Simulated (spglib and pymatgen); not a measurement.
```cif
data_Co4Er4O12
_chemical_formula_sum 'Er4 Co4 O12'
_space_group_name_H-M_alt 'Pnma'
_space_group_IT_number 62
_space_group_name_Hall '-P 2ac 2n'
_cell_length_a 5.42485
_cell_length_b 7.30689
_cell_length_c 5.08217
_cell_angle_alpha 90.000
_cell_angle_beta 90.000
_cell_angle_gamma 90.000
loop_
_atom_site_label
_atom_site_type_symbol
_atom_site_symmetry_multiplicity
_atom_site_Wyckoff_symbol
_atom_site_fract_x
_atom_site_fract_y
_atom_site_fract_z
_atom_site_occupancy
Er1 Er 4 c 0.07442 0.25000 0.97890 1
Co1 Co 4 b 0.00000 0.00000 0.50000 1
O1 O 4 c 0.46849 0.25000 0.10503 1
O2 O 8 d 0.19798 0.55238 0.19048 1
```

Compute the powder pattern for Cu Kα radiation (λ = 1.54184 Å).

Simulated powder pattern, Cu Kα, λ = 1.54184 Å (kinematic, ideal powder, no thermal factors, no anomalous dispersion; the 30 strongest lines at most, above 1 %, up to 2θ = 90°):

| 2θ (°) | d (Å) | I/Imax (%) | hkl |
|---|---|---|---|
| 23.99 | 3.709 | 18 | (101) |
| 24.36 | 3.653 | 14 | (020) |
| 26.96 | 3.307 | 27 | (111) |
| 33.02 | 2.712 | 17 | (200) |
| 34.46 | 2.603 | 100 | (121) |
| 35.30 | 2.543 | 19 | (210) |
| 35.32 | 2.541 | 26 | (002) |
| 41.13 | 2.195 | 5.2 | (112) |
| 41.46 | 2.178 | 4.2 | (220) |
| 43.38 | 2.086 | 11 | (022) |
| 44.50 | 2.036 | 9.7 | (131) |
| 49.13 | 1.854 | 15 | (202) |
| 49.92 | 1.827 | 15 | (040) |
| 50.35 | 1.812 | 9.5 | (230) |
| 50.80 | 1.797 | 16 | (212) |
| 55.37 | 1.659 | 20 | (311) |
| 56.13 | 1.639 | 4.2 | (141) |
| 61.17 | 1.515 | 6.9 | (240) |
| 62.63 | 1.483 | 11 | (042) |
| 62.85 | 1.479 | 20 | (123) |
| 63.00 | 1.475 | 6.7 | (232) |
| 67.04 | 1.396 | 11 | (331) |
| 70.64 | 1.333 | 4.2 | (410) |
| 72.65 | 1.301 | 7.8 | (242) |
| 78.46 | 1.219 | 5.4 | (313) |
| 81.52 | 1.181 | 5.0 | (412) |
| 83.56 | 1.157 | 8.3 | (161) |
| 84.39 | 1.148 | 4.1 | (252) |
| 88.06 | 1.109 | 5.8 | (351) |
| 88.74 | 1.102 | 4.8 | (333) |

The structure is the DFT-relaxed one (GGA, GGA+U or r2SCAN) of Materials Project entry mp-562779. Worked out with spglib and pymatgen to 0.01 Å.
